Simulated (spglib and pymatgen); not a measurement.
Space group F-43m (No. 216); a = b = c = 7.0100 Å, α = β = γ = 90.00°

```json
[
 {"atom": "Gd", "site": "4a", "symmetry": "-43m", "x": "0.0000", "y": "0.0000", "z": "0.0000"},
 {"atom": "In", "site": "4c", "symmetry": "-43m", "x": "0.2500", "y": "0.2500", "z": "0.2500"},
 {"atom": "Ni", "site": "16e", "symmetry": ".3m", "x": "0.6239", "y": "0.6239", "z": "0.6239"}
]
```

The cell is strained by -3 % along [010]; perpendicular directions and fractional coordinates are kept.

### Question
Which space group has the crystal after this change?

### Answer
Tetragonal, point group -42m (order 8, from 24), Pearson symbol tI12. (No energy is implied.) Sites in one of the equivalent settings:

Space group I-4m2 (No. 119); a = b = 4.9568 Å, c = 6.7997 Å, α = β = γ = 90.00°

```tsv
atom	site	symmetry	x	y	z
Gd	2a	-4m2	0.0000	0.0000	0.0000
In	2c	-4m2	0.0000	0.5000	0.2500
Ni	8i	.m.	0.2478	0.0000	0.3761
```

Coordinates from mp-1206797 of the Materials Project (computed, not measured). (spglib and pymatgen; tolerance 0.01 Å.)
